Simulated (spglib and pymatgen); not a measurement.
TmI2: a form to analyse

```
CELL_PARAMETERS angstrom
      4.09015     0.00000     0.00000
     -2.04508     3.54217     0.00000
      0.00000     0.00000     7.60927
ATOMIC_POSITIONS crystal
  Tm 0.00000 0.00000 0.00000
  I  0.66667 0.33333 0.75076
  I  0.33333 0.66667 0.24924
```

**Question.** Compute the reciprocal basis b1, b2, b3 (a_i·b_j = 2π δ_ij).

**Answer.** rows in 1/Å:
```
1.5362  0.8869  0.0000
0.0000  1.7738  0.0000
0.0000  0.0000  0.8257
```

Zone volume 2.250 Å⁻³.

**Question.** Reduce the Γ-centred 6×6×4 Monkhorst–Pack mesh by symmetry and time reversal: how many points are left?

**Answer.** 24 of 144.

Structure: Materials Project mp-29671, relaxed with DFT. Worked out with spglib and pymatgen to 0.01 Å.
